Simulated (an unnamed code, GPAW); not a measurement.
# Atomic orbitals against plane waves on 10 relaxed junctions

How near do orbital bases of three sizes come to a plane-wave transmission?

**Method.** GPAW 26.7.0 in a basis of numerical atomic orbitals with PAW setups; lead and junction are solved self-consistently in repeated cells 9 Å or more across, their Hamiltonian and overlap matrices go into Green's functions with semi-infinite leads (ASE), and T is the Landauer transmission at zero bias, at the junction cell's Fermi level, for one spin or as the mean of both where a run is spin-polarised. The reference is the unnamed code (plane waves, PAW datasets, transmission by matching layers) on the same cell, meshes and smearing; PBE throughout. sz: one function a shell; szp: with polarisation; dzp: two functions a shell with polarisation. All levels use the geometry relaxed with plane waves.

The runs side by side:

```
                                                            junction  T, plane waves      dzp      szp       sz
                Pd chain with a Sn atom on top of one atom (rebuilt)            1.95     1.95     1.76     1.79
                          C2 in line between two Ru chains (rebuilt)            1.77      1.8     1.78     1.75
naphthalene-2,6-dithiol between two Cu chains (rebuilt) (short lead)           0.991    0.947    0.378    0.101
                                   Rh chain with one Zn atom in line           0.983     1.01     1.04     1.04
                       Pd chain with CO on top of one atom (rebuilt)           0.837    0.779    0.402    0.472
      furan-2,5-dithiol between two Cu chains (rebuilt) (short lead)           0.469    0.437    0.527    0.475
                         Ti chain with one Pd atom in line (rebuilt)          0.0419   0.0383   0.0379   0.0221
                 propane-1,3-diamine between two Pd chains (rebuilt)          0.0182   0.0178   0.0166   0.0163
                         1,4-diisocyanobenzene between two Pd chains         0.00896  0.00747  0.00389  0.00689
     octane-1,8-dithiol between two Pt chains (rebuilt) (short lead)         1.7e−04  1.5e−04  5.7e−05  3.8e−05
```

What this shows: Within 10 % of the plane-wave T lie 8 of 10 junctions in dzp, 5 of 10 junctions in szp and 4 of 10 junctions in sz. The median miss is 5.6 % (dzp), 11.1 % (szp) and 16.8 % (sz). The dzp basis is farthest off for 1,4-diisocyanobenzene between two Pd chains (0.00747 against 0.00896). Each added layer of the basis lowers the median miss. For the 4 junctions with T under 0.1 dzp misses by a median 10 %, for the others by 4 %.

Caveats: The two programs also differ in their PAW data, so part of each miss isn't the basis. T at one energy is a hard test where a resonance or band edge lies near. Spin-orbit coupling is left out, which matters for the heavier atoms here. Junctions whose dzp lead is shut at the Fermi level or whose end layer misses the lead by over 0.25 eV were left out, as were those with T under 1e-4 or a step of over 50 meV between the plane-wave lead's periods. Short lead: that step is over 25 meV, more than the program accepts, so the reference itself is in doubt. Rebuilt: atoms moved over 0.6 Å on relaxing, so the name is that of the start and the chain may have broken.

Wall times in the study that this comes from, which may hold more runs than are used here, on shared hosts:

| program | run | level | formula | atoms | k-mesh | cutoff | basis | transverse mesh | hardware | runs | wall time |
| --- | --- | --- | --- | --- | --- | --- | --- | --- | --- | --- | --- |
| unnamed code | SCF and transmission | PBE | various | 17 to 31 | 1×1×2 | 420 eV | – | – | 4 threads of Arm Neoverse V1 | 6 | 2.6 min to 2.4 h each |
| unnamed code | SCF and transmission | PBE | Ru8C | 18 | 1×1×2 | 420 eV | – | – | 4 threads of Arm Neoverse N1 | 1 | 4.5 min |
| unnamed code | SCF and transmission | PBE | Cu12H2C4S2O | 21 | 1×1×3 | 420 eV | – | – | 4 threads of AMD EPYC 9R45 (Zen 5) | 1 | 50 min |
| unnamed code | SCF and transmission | PBE | Ti16Pd | 17 | 1×1×2 | 420 eV | – | – | 4 threads of Intel Xeon Platinum 8488C (Sapphire Rapids) | 1 | 4 min |
| unnamed code | SCF and transmission | PBE | H8Pt8C4S | 42 | 1×1×2 | 420 eV | – | – | 4 threads of AMD EPYC 7R43 (Zen 3) | 1 | 3 h |

[Logs are printed without paths, hosts, clocks, repeated set-up lines and the standing remarks that a program may print on its own settings, such as how far it seeks lower states.]
